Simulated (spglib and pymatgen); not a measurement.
**LuBi$_{2}$BrO$_{4}$ in P4/mmm**

Space group P4/mmm (No. 123); a = 3.8771 Å, b = 3.8771 Å, c = 9.2763 Å, α = 90.00°, β = 90.00°, γ = 90.00°

| atom | site | symmetry | x | y | z |
|---|---|---|---|---|---|
| Lu | 1a | 4/mmm | 0.0000 | 0.0000 | 0.0000 |
| Bi | 2h | 4mm | 0.5000 | 0.5000 | 0.2673 |
| Br | 1b | 4/mmm | 0.0000 | 0.0000 | 0.5000 |
| O | 4i | 2mm. | 0.0000 | 0.5000 | 0.1445 |

Q: How many optical modes are there at Γ, of which symmetry, and which show in IR and Raman spectra?

A: Point group 4/mmm, 8 atoms in the primitive cell, 24 modes. Γ = 2A1g + B1g + 3Eg + 4A2u + B2u + 5Eu. Acoustic: A2u + Eu. IR active: 3A2u + 4Eu. Raman active: 2A1g + B1g + 3Eg. Silent: B2u. (Labels as in phonopy's character tables, standard setting.)

Q: Can this crystal be polar, piezoelectric or chiral, and how many independent tensor components has it?

A: Point group: 4/mmm
Centre of inversion: yes
Chiral (Sohncke) group: no
Spontaneous polarisation: forbidden
Dielectric tensor: 2 independent; non-zero ε11, ε22, ε33
Piezoelectric tensor: all zero
Elastic tensor: 6 independent; non-zero C11, C12, C13, C22, C23, C33, C44, C55, C66

(Cartesian frame: a along x, b in the xy plane; Voigt indices.)

Structure: Materials Project mp-545847, relaxed with DFT. By spglib and pymatgen, symprec 0.01 Å.
